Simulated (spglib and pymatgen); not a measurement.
## SbHO3 structure problem

```cif
data_H16O48Sb16
_chemical_formula_sum 'Sb16 H16 O48'
_space_group_name_H-M_alt 'Fdd2'
_space_group_IT_number 43
_space_group_name_Hall 'F 2 -2d'
_cell_length_a 9.92604
_cell_length_b 10.62289
_cell_length_c 10.60540
_cell_angle_alpha 90.000
_cell_angle_beta 90.000
_cell_angle_gamma 90.000
loop_
_space_group_symop_operation_xyz
  'x, y, z'
  '-x, -y, z'
  '-x+1/4, y+3/4, z+3/4'
  'x+1/4, -y+3/4, z+3/4'
  'x, y+1/2, z+1/2'
  '-x, -y+1/2, z+1/2'
  '-x+1/4, y+1/4, z+1/4'
  'x+1/4, -y+1/4, z+1/4'
  'x+1/2, y, z+1/2'
  '-x+1/2, -y, z+1/2'
  '-x+3/4, y+3/4, z+1/4'
  'x+3/4, -y+3/4, z+1/4'
  'x+1/2, y+1/2, z'
  '-x+1/2, -y+1/2, z'
  '-x+3/4, y+1/4, z+3/4'
  'x+3/4, -y+1/4, z+3/4'
loop_
_atom_site_label
_atom_site_type_symbol
_atom_site_symmetry_multiplicity
_atom_site_Wyckoff_symbol
_atom_site_fract_x
_atom_site_fract_y
_atom_site_fract_z
_atom_site_occupancy
Sb1 Sb 16 b 0.37467 0.12507 0.24758 1
H1 H 16 b 0.03159 0.19855 0.57036 1
O1 O 16 b 0.03700 0.25555 0.11738 1
O2 O 8 a 0.00000 0.00000 0.05704 1
O3 O 8 a 0.00000 0.00000 0.68240 1
O4 O 16 b 0.24513 0.06225 0.12579 1
```

Problem. Compute the powder pattern for Fe Kα radiation (λ = 1.93735 Å).

Solution. Simulated powder pattern, Fe Kα, λ = 1.93735 Å (kinematic, ideal powder, no thermal factors, no anomalous dispersion; the 30 strongest lines at most, above 1 %, up to 2θ = 90°):

| 2θ (°) | I/Imax (%) | hkl |
|---|---|---|
| 18.62 | 100 | (111) |
| 35.45 | 16 | (131) |
| 35.50 | 16 | (113) |
| 37.32 | 12 | (311) |
| 37.76 | 49 | (222) |
| 42.78 | 4.4 | (040) |
| 42.86 | 4.4 | (004) |
| 45.95 | 2.9 | (400) |
| 47.07 | 3.0 | (133) |
| 48.53 | 3.7 | (331) |
| 48.56 | 3.7 | (313) |
| 58.08 | 7.6 | (333) |
| 62.16 | 7.4 | (044) |
| 64.59 | 7.5 | (440) |
| 64.64 | 7.5 | (404) |
| 65.48 | 2.8 | (153) |
| 65.53 | 2.8 | (135) |
| 66.66 | 3.0 | (351) |
| 66.75 | 3.0 | (315) |
| 69.06 | 2.5 | (531) |
| 69.08 | 2.4 | (513) |
| 74.77 | 2.1 | (353) |
| 75.03 | 7.0 | (262) |
| 75.13 | 7.0 | (226) |
| 77.06 | 2.2 | (533) |
| 79.57 | 6.0 | (622) |
| 80.67 | 5.1 | (444) |
| 81.49 | 2.4 | (155) |
| 84.76 | 2.3 | (551) |
| 84.83 | 2.3 | (515) |

Structure: Materials Project mp-626218, relaxed with DFT. (spglib and pymatgen; tolerance 0.01 Å.)
